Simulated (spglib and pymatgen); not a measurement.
NdTl(MoO4)2: tetragonal, a = 6.4112 Å, b = 6.4112 Å, c = 9.7072 Å, α = 90.00°, β = 90.00°, γ = 90.00°.

Give the spacings of the planes (031) and (3 -1 0) and the angle between them.

d(031) = 2.087 Å, d(3 -1 0) = 2.027 Å, angle between normals 108.0°; both lie in the zone [1 3 -9].

Compute d for (-1 2 1) and (012) and their interplanar angle.

d(-1 2 1) = 2.750 Å, d(012) = 3.870 Å, angle between normals 42.0°; both lie in the zone [3 2 -1].

Compute d for (323) and (3 3 -2) and their interplanar angle.

d(323) = 1.558 Å, d(3 3 -2) = 1.443 Å, angle between normals 47.4°; both lie in the zone [-13 15 3].

Structure: Materials Project mp-560630, relaxed with DFT. (spglib and pymatgen; tolerance 0.01 Å.)
